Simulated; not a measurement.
A self-consistent single point of the (110) slab of Nb (cut from a parent of space group no. 229; 4 atoms in the cell) with the unnamed code.

Method of the run: PBE (plane waves, PAW; the unnamed code).

The change in words: vacuum of 6 angstrom (first run: 14 Å). Reference geometry:
```yaml
crystal:
  lattice:
    - [2.87217, 0.00000, 0.00000]
    - [-3.82956, 2.70791, 0.00000]
    - [0.00000, 0.00000, 21.03530]
  atoms:
    - { symbol: Nb, position: [0.00000, 0.00000, 0.33277] }
    - { symbol: Nb, position: [0.00000, 0.50000, 0.44426] }
    - { symbol: Nb, position: [0.00000, 0.00000, 0.55574] }
    - { symbol: Nb, position: [0.00000, 0.50000, 0.66723] }
```

Reference input (self-consistent single point, DFT, PBE, plane waves, default PAW files): basis.ecutwfc = 420 eV; kpoints.mp_grid.grid = 13 13 1; hamiltonian.xc = pbe; hamiltonian.pseudopotentials = {kind: paw} (the program's default PAW files); scf.occupations.method = fermi_dirac; scf.occupations.width = 0.1 eV. This run's input differs from it in these lines:

Input for the unnamed code:
```diff
@@ -5,8 +5,8 @@
     - [-3.829564, 2.707911, 0.000000]
-    - [0.000000, 0.000000, 21.035303]
+    - [0.000000, 0.000000, 13.035299]
   atoms:
-    - { symbol: Nb, position: [0.000000, 0.000000, 0.332774] }
-    - { symbol: Nb, position: [1.000000, 0.500000, 0.444258] }
-    - { symbol: Nb, position: [1.000000, 1.000000, 0.555742] }
-    - { symbol: Nb, position: [1.000000, 0.500000, 0.667226] }
+    - { symbol: Nb, position: [0.000000, 0.000000, 0.230144] }
+    - { symbol: Nb, position: [1.000000, 0.500000, 0.410048] }
+    - { symbol: Nb, position: [1.000000, 1.000000, 0.589952] }
+    - { symbol: Nb, position: [1.000000, 0.500000, 0.769856] }
 basis:
```

The program printed (abridged):

```
SCF iter   1: F=—  HF=-18207.298185 eV  |F-HF|=—  |Δ(HF+E_count)|=         —  Δρ=1.38e-2  dr2=3.33e0  ethr=1.77e-3  ⟨swp⟩=4.6  Hψ=6370  notcnv=0
all-band conjugate gradients solve this SCF's bands
preconditioner: auto → LDOS
SCF iter   2: F=—  HF=-18207.194873 eV  |F-HF|=—  |Δ(HF+E_count)|=   1.03e-1  Δρ=3.66e-3  dr2=1.09e-1  ethr=1.77e-3  ⟨swp⟩=1.8  Hψ=2042  notcnv=0
   [... lines left out ...]
SCF iter   5: F=—  HF=-18207.191932 eV  |F-HF|=—  |Δ(HF+E_count)|=   6.12e-6  Δρ=4.85e-5  dr2=5.55e-6  ethr=3.87e-7  ⟨swp⟩=2.0  Hψ=2051  notcnv=0
SCF iter   6: F=—  HF=-18207.191933 eV  |F-HF|=—  |Δ(HF+E_count)|=   5.99e-7  Δρ=1.55e-5  dr2=3.54e-7  ethr=1.07e-8  ⟨swp⟩=2.0  Hψ=2144  notcnv=0
SCF iter   7: F=—  HF=-18207.191933 eV  |F-HF|=—  |Δ(HF+E_count)|=   1.58e-7  Δρ=6.22e-6  dr2=1.24e-7  ethr=1.92e-10  ⟨swp⟩=7.3  Hψ=6998  notcnv=0
SCF iter   8: F=-18207.191933 eV  HF=-18207.191933 eV  |F-HF|=4.15e-10  |Δ(HF+E_count)|=   7.28e-9  Δρ=1.70e-6  dr2=4.48e-9  ethr=1.92e-10  ⟨swp⟩=4.8  Hψ=5020  notcnv=0
SCF 1 converged in 8 iterations: F = -18207.191933 eV  dr2 = 4.48e-9
Free energy (F): -18207.191933 eV
Internal energy: -18207.001213 eV  (E = F + TS)
E sigma→0 (E₀):  -18207.096573 eV
Entropy (-TS):   -0.190720 eV (-47.680 meV/atom)
Fermi energy:    11.678666 eV
--- Forces (eV/Å), atoms counted from 1 ---
  atom   1  Nb     0.00000000     0.00000000     0.33494765
  atom   2  Nb    -0.00000000    -0.00000000    -0.29277373
  atom   3  Nb     0.00000000     0.00000000     0.29277373
  atom   4  Nb    -0.00000000    -0.00000000    -0.33494765
--- Stress (GPa, compression-positive) ---
       -7.258980       0.849533       0.000000
        0.849533      -6.658270       0.000000
        0.000000       0.000000      -4.062987
  P = ⅓ Tr σ = -5.9934 GPa (-59.934 kbar)
  The stress holds the Pulay correction. Without it, at fixed plane waves, as pw.x and ABINIT print it: P = -6.0140 GPa
```

The run converged in 8 iterations. Against the reference run the free energy falls by 10.4 meV/atom and the largest force goes from 0.427 to 0.335 eV/Å.

The starting cell has typed, rounded lattice constants, without a prior relaxation at this level. The slab is cut from that crystal, and its faces are unrelaxed. Its lattice was rescaled by up to half a per cent. Spin polarisation is off.
